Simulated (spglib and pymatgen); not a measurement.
Space group Pm-3m (No. 221); a = 3.763 Å, b = 3.763 Å, c = 3.763 Å, α = 90.00°, β = 90.00°, γ = 90.00°

```
atom  site  symmetry       x       y       z
----  ----  --------  ------  ------  ------
Dy      1a      m-3m  0.0000  0.0000  0.0000
Tl      1b      m-3m  0.5000  0.5000  0.5000
```

Problem. List the strongest reflections for Co Kα radiation (λ = 1.79026 Å).

Solution. Simulated powder pattern, Co Kα, λ = 1.79026 Å (kinematic, ideal powder, no thermal factors, no anomalous dispersion; the 30 strongest lines at most, above 1 %, up to 2θ = 90°):

```tsv
2θ (°)	I/Imax (%)	hkl
27.52	1.5	(100)
39.32	100	(110)
56.82	18	(200)
71.28	38	(211)
84.57	13	(220)
```

The structure is the DFT-relaxed one (GGA, GGA+U or r2SCAN) of Materials Project entry mp-11374. Worked out with spglib and pymatgen to 0.01 Å.
